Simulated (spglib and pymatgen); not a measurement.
Simulated powder pattern, Cu Kα, λ = 1.54184 Å (kinematic, ideal powder, no thermal factors, no anomalous dispersion; the 14 strongest lines at most, above 1 %, up to 2θ = 90°):

| 2θ (°) | I/Imax (%) |
|---|---|
| 15.14 | 29 |
| 21.49 | 19 |
| 27.50 | 67 |
| 27.57 | 67 |
| 30.58 | 22 |
| 30.71 | 21 |
| 34.28 | 100 |
| 47.21 | 15 |
| 47.26 | 14 |
| 47.33 | 20 |
| 47.42 | 20 |
| 51.92 | 19 |
| 54.23 | 12 |
| 68.20 | 11 |

Question: Pick the candidate that matches the pattern.
A) Eu(AlGa)2, I4/mmm (No. 139), a = b = 4.2723 Å, c = 10.9612 Å, α = β = γ = 90.00°
B) Zn(GaTe2)2, I-4 (No. 82), a = b = 6.0137 Å, c = 11.9234 Å, α = β = γ = 90.00°
C) Eu(GaTe2)2, Cccm (No. 66), a = 6.7662 Å, b = 11.6438 Å, c = 11.6930 Å, α = β = γ = 90.00°
D) GaGeTe, R-3m, hexagonal axes (No. 166), a = b = 4.0722 Å, c = 36.0147 Å, α = β = 90.00°, γ = 120.00°

Answer: C, Eu(GaTe2)2, Cccm (No. 66), a = 6.7662 Å, b = 11.6438 Å, c = 11.6930 Å, α = β = γ = 90.00°

Other candidates: GaGeTe, DFT-relaxed, Materials Project mp-8211; Eu(AlGa)2, DFT-relaxed, Materials Project mp-20867; Zn(GaTe2)2, DFT-relaxed, Materials Project mp-15777.

The structure is the DFT-relaxed one (GGA, GGA+U or r2SCAN) of Materials Project entry mp-1103807. Analysis: spglib and pymatgen, 0.01 Å.
